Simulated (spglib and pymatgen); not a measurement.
Space group Cmcm (No. 63); a = 3.116 Å, b = 10.228 Å, c = 7.551 Å, α = β = γ = 90.00°

```tsv
atom	site	symmetry	x	y	z
V	4c	m2m	0.0000	0.0435	0.7500
V	8f	m..	0.0000	0.6244	0.0483
As	4c	m2m	0.0000	0.2577	0.2500
N	4a	2/m..	0.0000	0.0000	0.0000
```

Task: How many optical modes are there at Γ, of which symmetry, and which show in IR and Raman spectra?

Result: Point group mmm, 10 atoms in the primitive cell, 30 modes. Γ = 4Ag + 3B1g + B2g + 4B3g + 2Au + 6B1u + 6B2u + 4B3u. Acoustic: B1u + B2u + B3u. IR active: 5B1u + 5B2u + 3B3u. Raman active: 4Ag + 3B1g + B2g + 4B3g. Silent: 2Au. (Labels as in phonopy's character tables, standard setting.)

Structure: Materials Project mp-1079224, relaxed with DFT. Worked out with spglib and pymatgen to 0.01 Å.
